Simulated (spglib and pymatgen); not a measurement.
Space group Pnma (No. 62); a = 19.3192 Å, b = 3.6860 Å, c = 3.7119 Å, α = β = γ = 90.00°

```csv
atom,site,symmetry,x,y,z
Er,4c,.m.,0.1166,0.7500,0.2219
Cu,4c,.m.,0.7500,0.7500,0.7771
P,4c,.m.,0.4985,0.2500,0.1960
P,4c,.m.,0.1719,0.2500,0.7222
```

**Question.** Describe the stacking of atomic layers parallel to (110) and the surface mesh of an ideal cut.

**Answer.** Surface mesh 3.712 Å × 19.668 Å, angle 90.0°, area 73.00 Å². The stacking repeats (up to a lateral shift) every 3.621 Å. Layers (atoms within 0.1 Å grouped), per mesh:

```
layer  height (Å)  atoms  gap to next (Å)
-----  ----------  -----  ---------------
1            0.01     P2             0.42
2            0.43     Er             0.20
3            0.63      P             0.28
4            0.91    Cu2             0.28
5            1.19      P             0.20
6            1.39     Er             0.42
7            1.82     P2             0.42
8            2.24     Er             0.20
9            2.44      P             0.28
10           2.72    Cu2             0.28
11           3.00      P             0.20
12           3.20     Er             0.42
```

Coordinates from mp-30196 of the Materials Project (computed, not measured). Worked out with spglib and pymatgen to 0.01 Å.
